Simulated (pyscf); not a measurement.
This saddle point was located with ωB97X-D3(BJ)/def2-SVP in PySCF.

```xyz
15

Si    -1.5568     1.0893     0.2362
O     -0.0918     0.0535    -0.0571
Sn    -0.1109    -1.5032    -1.3497
H     -2.0931     0.6043    -1.1310
H     -2.6451     0.5482     1.1032
H     -1.5830     2.5620    -0.0393
H      1.3258    -2.3223    -0.9431
H     -1.5109    -2.3913    -0.9894
H     -0.0714    -0.8041    -2.8932
C      0.0981     2.5835     2.0939
O     -0.3774     1.3214     1.7200
H      0.7094     2.4988     3.0090
H     -0.7399     3.2715     2.3102
H      0.7203     3.0569     1.3078
H      0.2629     0.4269     0.8996
```

Surface: singlet, charge 0. Lowest wavenumbers (cm⁻¹): 685i, 38, 71, 89, 109.

Question: Name the species on either side of this saddle.

Answer: H₃Si–O–SnH₃ (SMILES [SiH3][O][SnH3]) + H₃C–OH (SMILES CO) <-> H₃C–O–SiH₃ (SMILES CO[SiH3]) + HO–SnH₃ (SMILES [OH][SnH3]), a four-centre exchange read from left to right: O–Si, H–O broken and O–Si, H–O formed. At ωB97M-D3(BJ)/def2-TZVP it lies +0.89 eV from the left side and +0.72 eV from the right (each side as separated species at their lowest minima found). On the reactant side the descent ends in a complex, 0.24 eV under the separated species and 1.12 eV under the saddle at ωB97X-D3(BJ)/def2-TZVP. On the product side the descent ends in a complex (not fully relaxed), 0.21 eV under the separated species and 0.87 eV under the saddle at ωB97X-D3(BJ)/def2-TZVP. H₃C–O–SiH₃ lies 1.03 eV over its isomer H₃C–SiH₂–OH (electronic energy, ωB97M-D3(BJ)/def2-TZVP). This is the saddle that the search found; another between the same sides may lie lower. Elements past Kr carry the def2 core potentials, without spin-orbit coupling.
